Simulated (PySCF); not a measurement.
CH6O3Si2, SMILES O=C[SiH2][SiH](O)O.

The structure is a stationary point at PBE-D3(BJ)/def2-SVP. This is a generated structure with no PubChem entry under its InChIKey; it may be hypothetical. One conformer was computed; it need not be the lowest.

Computed with PySCF 2.14.0 with PBE-D3(BJ)/def2-SVP.

Frequencies are harmonic and unscaled.

Computed normal modes with their intensities:
| mode | ν (cm⁻¹) | IR (km/mol) | moving atoms (share of kinetic energy) |
|---|---|---|---|
| 1 | 60 | 1.0 | O 60 %, H 17 %, C 14 %, Si 10 % |
| 2 | 116 | 4.1 | O 44 %, H 32 %, C 23 % |
| 3 | 133 | 2.1 | O 53 %, Si 24 %, H 22 % |
| 4 | 184 | 1.7 | O 74 %, C 12 %, H 9 % |
| 5 | 215 | 39.4 | O 50 %, H 25 %, Si 24 % |
| 6 | 238 | 43.5 | H 65 %, O 18 %, Si 16 % |
| 7 | 326 | 62.0 | O 54 %, H 24 %, Si 19 % |
| 8 | 364 | 12.1 | H 33 %, O 32 %, Si 31 % |
| 9 | 415 | 5.0 | Si 72 %, H 22 % |
| 10 | 452 | 16.3 | H 43 %, Si 38 %, O 16 % |
| 11 | 552 | 23.9 | H 74 %, C 13 %, Si 10 % |
| 12 | 576 | 24.6 | H 66 %, C 29 % |
| 13 | 678 | 78.6 | H 92 % |
| 14 | 696 | 190.6 | H 91 % |
| 15 | 742 | 30.9 | H 55 %, C 21 %, Si 19 % |
| 16 | 781 | 98.7 | O 60 %, H 25 %, Si 15 % |
| 17 | 831 | 42.3 | H 81 %, O 10 %, Si 8 % |
| 18 | 855 | 89.6 | H 59 %, O 22 %, Si 10 %, C 9 % |
| 19 | 881 | 30.0 | H 76 %, Si 11 %, O 9 % |
| 20 | 884 | 32.4 | H 73 %, C 21 % |
| 21 | 928 | 133.4 | Si 42 %, O 34 %, H 24 % |
| 22 | 1051 | 216.8 | H 91 % |
| 23 | 1333 | 25.3 | H 83 %, C 11 % |
| 24 | 1692 | 120.4 | C 57 %, O 42 % |
| 25 | 2139 | 46.8 | H 97 % |
| 26 | 2163 | 88.4 | H 96 % |
| 27 | 2170 | 151.8 | H 97 % |
| 28 | 2769 | 161.0 | H 92 % |
| 29 | 3442 | 302.0 | H 94 % |
| 30 | 3740 | 69.1 | H 94 % |
